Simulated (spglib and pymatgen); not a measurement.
## Co2Si structure problem

```yaml
crystal:
  lattice:
    - [4.85568, 0.00000, 0.00000]
    - [0.00000, 3.70480, 0.00000]
    - [0.00000, 0.00000, 6.96650]
  atoms:
    - { symbol: Co, position: [0.82749, 0.75000, 0.56358] }
    - { symbol: Co, position: [0.17251, 0.25000, 0.43642] }
    - { symbol: Co, position: [0.67251, 0.25000, 0.06358] }
    - { symbol: Co, position: [0.32749, 0.75000, 0.93642] }
    - { symbol: Co, position: [0.53582, 0.25000, 0.72140] }
    - { symbol: Co, position: [0.46418, 0.75000, 0.27860] }
    - { symbol: Co, position: [0.96418, 0.75000, 0.22140] }
    - { symbol: Co, position: [0.03582, 0.25000, 0.77860] }
    - { symbol: Si, position: [0.20089, 0.25000, 0.10368] }
    - { symbol: Si, position: [0.79911, 0.75000, 0.89632] }
    - { symbol: Si, position: [0.29911, 0.75000, 0.60368] }
    - { symbol: Si, position: [0.70089, 0.25000, 0.39632] }
```

**Question.** Compute the reciprocal basis b1, b2, b3 (a_i·b_j = 2π δ_ij).

**Answer.** rows in 1/Å:
```
1.2940  0.0000  0.0000
0.0000  1.6960  0.0000
0.0000  0.0000  0.9019
```

Zone volume 1.979 Å⁻³.

**Question.** How many irreducible k-points remain of a Γ-centred 6×6×4 mesh, with time reversal?

**Answer.** 48 of 144.

Coordinates from mp-19905 of the Materials Project (computed, not measured). (spglib and pymatgen; tolerance 0.01 Å.)
